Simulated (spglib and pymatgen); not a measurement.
# PrTa3O9: one structure

Space group P2₁/m (No. 11); a = 5.4395 Å, b = 7.5723 Å, c = 8.2196 Å, α = 90.00°, β = 92.39°, γ = 90.00°

```json
[
 {"atom": "Pr", "site": "2e", "symmetry": "m", "x": "0.0329", "y": "0.2500", "z": "0.4341"},
 {"atom": "Ta", "site": "4f", "symmetry": "1", "x": "0.4742", "y": "0.0072", "z": "0.6996"},
 {"atom": "Ta", "site": "2a", "symmetry": "-1", "x": "0.0000", "y": "0.0000", "z": "0.0000"},
 {"atom": "O", "site": "4f", "symmetry": "1", "x": "0.3166", "y": "0.5480", "z": "0.1216"},
 {"atom": "O", "site": "4f", "symmetry": "1", "x": "0.8450", "y": "0.0544", "z": "0.2129"},
 {"atom": "O", "site": "2e", "symmetry": "m", "x": "0.3552", "y": "0.2500", "z": "0.6619"},
 {"atom": "O", "site": "4f", "symmetry": "1", "x": "0.2675", "y": "0.5369", "z": "0.4669"},
 {"atom": "O", "site": "2e", "symmetry": "m", "x": "0.0843", "y": "0.2500", "z": "0.9848"},
 {"atom": "O", "site": "2e", "symmetry": "m", "x": "0.4445", "y": "0.2500", "z": "0.3120"}
]
```

Task: Compute the powder pattern for Cu Kα radiation (λ = 1.54184 Å).

Result: Simulated powder pattern, Cu Kα, λ = 1.54184 Å (kinematic, ideal powder, no thermal factors, no anomalous dispersion; the 30 strongest lines at most, above 1 %, up to 2θ = 90°):

```
2θ (°)  d (Å)  I/Imax (%)             hkl
------  -----  ----------  --------------
19.96   4.448          32           (101)
23.50   3.786          72           (020)
25.91   3.438          22           (021)
26.66   3.344         100        (-1 0 2)
27.77   3.212          76           (102)
28.74   3.107          42           (120)
30.52   2.929          44        (-1 2 1)
31.02   2.883          77           (121)
32.16   2.783          13           (022)
32.71   2.737          28           (003)
32.96   2.717          60           (200)
35.83   2.506          39        (-1 2 2)
36.69   2.450          19           (122)
40.67   2.218          33           (023)
40.88   2.208          20           (220)
42.02   2.150          13  (-2 2 1)+(032)
46.07   1.970          14        (-2 0 3)
48.06   1.893          33           (040)
48.16   1.890          14           (203)
52.35   1.748          15        (-2 2 3)
54.26   1.691          34           (223)
54.50   1.684          14        (-3 0 2)
55.80   1.647          27        (-1 4 2)
56.42   1.631          23           (142)
57.95   1.591          25           (321)
57.98   1.591          16        (-1 0 5)
59.51   1.553          25           (240)
60.15   1.538          19        (-3 2 2)
60.53   1.529          13        (-2 2 4)
78.55   1.218          13        (-1 4 5)
```

Structure: Materials Project mp-558248, relaxed with DFT. (spglib and pymatgen; tolerance 0.01 Å.)
